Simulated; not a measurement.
Troubleshooting the program: a failed run on a (101) slab of Ga (parent structure as set up here; 6 atoms in the cell). The aim is a self-consistent single point with DFT, PBEsol, plane waves, default PAW files made with PBE.

Cell that was meant: a = 3.4289 Å, b = 4.8492 Å, c = 20.7462 Å, α = 90.00°, β = 90.00°, γ = 90.00°.

Part of the input:

Input for the program:
```yaml
# Ga7
crystal:
  lattice:
    - [3.42889300, 0.00000000, 0.00000000]
[...]
    - { symbol: Ga, position: [0.00000000, 0.25000000, 0.50000000] }
    - { symbol: Ga, position: [0.50000000, 0.75000000, 0.50000000] }
    - { symbol: Ga, position: [0.00000000, 0.75000000, 0.61438700] }
    - { symbol: Ga, position: [0.50000000, 0.25000000, 0.61438700] }
    - { symbol: Ga, position: [0.50000000, 0.25000000, 0.61438700] }
basis:
  ecutwfc: 420.0
```

The program printed (abridged):

```
Error: atoms 5 (Ga) and 6 (Ga) coincide: fractional positions [0.5, 0.25, 0.614387] and [0.5, 0.25, 0.614387] are 0.00e0 Å apart, within the symmetry tolerance 1e-5 (fractional) on every axis — remove the duplicate or separate the sites (indices count the expanded atom list at the failing check: the typed cell's during the `space_group:` round-trip, otherwise the final one with `supercell:` and `defects:` applied)
```

Question: Read the log: what does the program object to, and what is the fix?

Answer: The fault is one atom entered twice; here the program stops on it instead of giving results. To fix it, remove the duplicate atom. The program stopped before any SCF iteration.

The sound input it was made from differs as follows (other fixes are possible):
```diff
-# Ga7
+# Ga
-    - { symbol: Ga, position: [0.50000000, 0.25000000, 0.61438700] }
```

With that input, the run converged in 6 iterations: free energy E − TS (on the zero of these files) -22457.6582 eV; Fermi level (on the code's own zero) 0.35 eV; pressure averaged over the cell with its vacuum -2.19 GPa; largest force (vector length) 0.284 eV/Å (DFT, PBEsol, plane waves, default PAW files made with PBE).

On the sound input: the starting cell was generated: these elements placed on a structure prototype, without a prior relaxation; it need not be a known phase or ordering of this composition. The slab is cut from that crystal, and its faces are unrelaxed. Its lattice was rescaled in the plane by a random factor within 2.5 % of one.
